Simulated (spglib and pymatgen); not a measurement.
Simulated powder pattern, Fe Kα, λ = 1.93735 Å (kinematic, ideal powder, no thermal factors, no anomalous dispersion; the 14 strongest lines at most, above 1 %, up to 2θ = 90°):

| 2θ (°) | I/Imax (%) |
|---|---|
| 13.65 | 14 |
| 21.81 | 6.1 |
| 25.81 | 8.0 |
| 41.65 | 26 |
| 41.76 | 13 |
| 44.46 | 40 |
| 47.50 | 100 |
| 47.59 | 50 |
| 62.55 | 16 |
| 62.63 | 7.8 |
| 75.95 | 8.4 |
| 76.16 | 17 |
| 84.08 | 20 |
| 84.15 | 9.8 |

Task: Which structure gives this pattern?
(A) LiMg5, P-62m (No. 189), a = b = 5.4730 Å, c = 5.0700 Å, α = β = 90.00°, γ = 120.00°
(B) LiMg5, P-6m2 (No. 187), a = b = 3.1729 Å, c = 15.1187 Å, α = β = 90.00°, γ = 120.00°
(C) LiMg5, Amm2 (No. 38), a = 5.1211 Å, b = 3.1486 Å, c = 16.3080 Å, α = β = γ = 90.00°
(D) LiMg5, Cm (No. 8), a = 11.5211 Å, b = 3.1523 Å, c = 7.4791 Å, α = γ = 90.00°, β = 104.55°

Result: C, LiMg5, Amm2 (No. 38), a = 5.1211 Å, b = 3.1486 Å, c = 16.3080 Å, α = β = γ = 90.00°

Other candidates: LiMg5, DFT-relaxed, Materials Project mp-1094558; LiMg5, DFT-relaxed, Materials Project mp-1094588; LiMg5, DFT-relaxed, Materials Project mp-1094609.

Structure: Materials Project mp-1094599, relaxed with DFT. Worked out with spglib and pymatgen to 0.01 Å.
